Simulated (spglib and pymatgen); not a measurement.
VO$_{2}$ in C2/m

```cif
data_O16V8
_chemical_formula_sum 'V8 O16'
_space_group_name_H-M_alt 'C2/m'
_space_group_IT_number 12
_space_group_name_Hall '-C 2y'
_cell_length_a 9.13862
_cell_length_b 5.92536
_cell_length_c 4.61855
_cell_angle_alpha 90.000
_cell_angle_beta 91.018
_cell_angle_gamma 90.000
loop_
_atom_site_label
_atom_site_type_symbol
_atom_site_symmetry_multiplicity
_atom_site_Wyckoff_symbol
_atom_site_fract_x
_atom_site_fract_y
_atom_site_fract_z
_atom_site_occupancy
V1 V 4 g 0.00000 0.26858 0.00000 1
V2 V 4 i 0.23474 0.00000 0.52454 1
O1 O 4 i 0.09842 0.00000 0.80853 1
O2 O 8 j 0.14966 0.25108 0.30422 1
O3 O 4 i 0.39725 0.00000 0.19980 1
```

**Question.** Do the factor-group analysis of the Γ-point phonons.

**Answer.** Point group 2/m, 12 atoms in the primitive cell, 36 modes. Γ = 10Ag + 8Bg + 7Au + 11Bu. Acoustic: Au + 2Bu. IR active: 6Au + 9Bu. Raman active: 10Ag + 8Bg. Silent: none. (Labels as in phonopy's character tables, standard setting.)

**Question.** State what symmetry allows for the dielectric, piezoelectric and elastic tensors.

**Answer.** 
- Point group = 2/m
- Centre of inversion = yes
- Chiral (Sohncke) group = no
- Spontaneous polarisation = forbidden
- Dielectric tensor = 4 independent; non-zero ε11, ε22, ε33, ε13
- Piezoelectric tensor = all zero
- Elastic tensor = 13 independent; non-zero C11, C12, C13, C15, C22, C23, C25, C33, C35, C44, C46, C55, C66

(Cartesian frame: b along y, a along x; Voigt indices.)

Structure: Materials Project mp-1100908, relaxed with DFT. Analysis: spglib and pymatgen, 0.01 Å.
